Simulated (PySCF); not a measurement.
Gas-phase reaction: 2 TaCl₅ + 2 NH + 2 H = 2 TaCl₄NH₂ + Cl₂

Computed with PySCF and rigid-rotor harmonic-oscillator thermochemistry at 1 bar. † marks an energy on the PBE0/def2-TZVP geometry and frequencies. MP2 freezes the core. Open shells (unrestricted): NH (multiplicity 3), H (multiplicity 2); the rest are closed-shell singlets. Ta: scalar-relativistic def2 core potential, no spin-orbit coupling. TaCl₄NH₂: computed as isolated molecules; such fragments, hydroxides, amides, oligomers or adducts are transient or little studied in the gas. MP2 isn't extrapolated to the basis-set limit; its ΔH°(298 K) is -930.8 kJ in def2-SVP and -1006.5 kJ in def2-TZVPP. The harmonic model lacks anharmonicity and excited electronic states, which grow with temperature; levels with a mode under 35 cm⁻¹ are left out. Soft modes under 120 cm⁻¹ make the harmonic entropy rough for TaCl₅, TaCl₄NH₂.

ΔH° and ΔS° at 298 K: BLYP/def2-TZVP† -1002 kJ, -358 J/K; MP2/def2-SVP† -931 kJ, -358 J/K; MP2/def2-TZVPP† -1006 kJ, -358 J/K; PBE0/def2-QZVP† -998 kJ, -358 J/K; LDA/def2-TZVP† -1232 kJ, -358 J/K.

Task: With the heat capacities included, give log10 K (1 bar) at 500, 600, 800, 1400, 2000 K from BLYP/def2-TZVP†, MP2/def2-SVP†, MP2/def2-TZVPP†, PBE0/def2-QZVP†, LDA/def2-TZVP†.

Result: 
| T (K) | BLYP/def2-TZVP† | MP2/def2-SVP† | MP2/def2-TZVPP† | PBE0/def2-QZVP† | LDA/def2-TZVP† |
|---|---|---|---|---|---|
| 500 | 85.8 | 78.3 | 86.2 | 85.3 | 109.8 |
| 600 | 68.2 | 62.0 | 68.6 | 67.8 | 88.2 |
| 800 | 46.2 | 41.5 | 46.4 | 45.9 | 61.2 |
| 1400 | 17.8 | 15.1 | 17.9 | 17.6 | 26.4 |
| 2000 | 6.4 | 4.6 | 6.6 | 6.3 | 12.4 |
